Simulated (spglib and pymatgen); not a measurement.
```cif
data_Ca18Li6O36Ru6
_chemical_formula_sum 'Li6 Ca18 Ru6 O36'
_space_group_name_H-M_alt 'R-3c :H'
_space_group_IT_number 167
_space_group_name_Hall '-R 3 2"c'
_cell_length_a 9.31816
_cell_length_b 9.31816
_cell_length_c 10.83626
_cell_angle_alpha 90.000
_cell_angle_beta 90.000
_cell_angle_gamma 120.000
loop_
_atom_site_label
_atom_site_type_symbol
_atom_site_symmetry_multiplicity
_atom_site_Wyckoff_symbol
_atom_site_fract_x
_atom_site_fract_y
_atom_site_fract_z
_atom_site_occupancy
Li1 Li 6 a 0.00000 0.00000 0.25000 1
Ca1 Ca 18 e 0.35540 0.35540 0.25000 1
Ru1 Ru 6 b 0.00000 0.00000 0.00000 1
O1 O 36 f 0.18531 0.15614 0.10624 1
```

### Question
Compute the powder pattern for Cu Kα radiation (λ = 1.54184 Å).

### Answer
Simulated powder pattern, Cu Kα, λ = 1.54184 Å (kinematic, ideal powder, no thermal factors, no anomalous dispersion; the 30 strongest lines at most, above 1 %, up to 2θ = 90°):

| 2θ (°) | d (Å) | I/Imax (%) | hkl |
|---|---|---|---|
| 19.05 | 4.659 | 25 | (1 1 -2 0) |
| 19.74 | 4.498 | 100 | (0 1 -1 2) |
| 27.56 | 3.236 | 27 | (2 0 -2 2) |
| 31.34 | 2.855 | 28 | (1 1 -2 3) |
| 33.31 | 2.690 | 67 | (3 0 -3 0) |
| 33.72 | 2.658 | 18 | (1 2 -3 2) |
| 40.09 | 2.249 | 17 | (0 2 -2 4) |
| 41.18 | 2.192 | 9.7 | (1 3 -4 1) |
| 43.76 | 2.069 | 32 | (3 1 -4 2) |
| 44.74 | 2.025 | 33 | (2 1 -3 4) |
| 46.38 | 1.958 | 37 | (2 2 -4 3) |
| 48.13 | 1.891 | 6.3 | (0 4 -4 2) |
| 51.92 | 1.761 | 4.9 | (4 1 -5 0) |
| 53.08 | 1.725 | 8.7 | (1 3 -4 4) |
| 54.49 | 1.684 | 19 | (1 1 -2 6) |
| 56.91 | 1.618 | 3.0 | (4 0 -4 4) |
| 58.29 | 1.583 | 7.9 | (1 4 -5 3)+(4 1 -5 3) |
| 59.52 | 1.553 | 13 | (3 3 -6 0) |
| 60.58 | 1.529 | 15 | (3 2 -5 4) |
| 63.36 | 1.468 | 6.3 | (4 2 -6 2) |
| 65.38 | 1.427 | 15 | (2 2 -4 6) |
| 66.82 | 1.400 | 5.1 | (1 5 -6 2) |
| 67.56 | 1.387 | 3.1 | (0 5 -5 4) |
| 69.95 | 1.345 | 13 | (6 0 -6 0) |
| 70.49 | 1.336 | 3.2 | (0 1 -1 8) |
| 73.49 | 1.289 | 7.2 | (3 4 -7 2) |
| 75.39 | 1.261 | 12 | (1 4 -5 6)+(4 1 -5 6) |
| 77.03 | 1.238 | 3.3 | (1 2 -3 8) |
| 79.94 | 1.200 | 4.7 | (6 1 -7 2) |
| 89.69 | 1.093 | 3.9 | (2 3 -5 8) |

Structure: Materials Project mp-6342, relaxed with DFT. By spglib and pymatgen, symprec 0.01 Å.
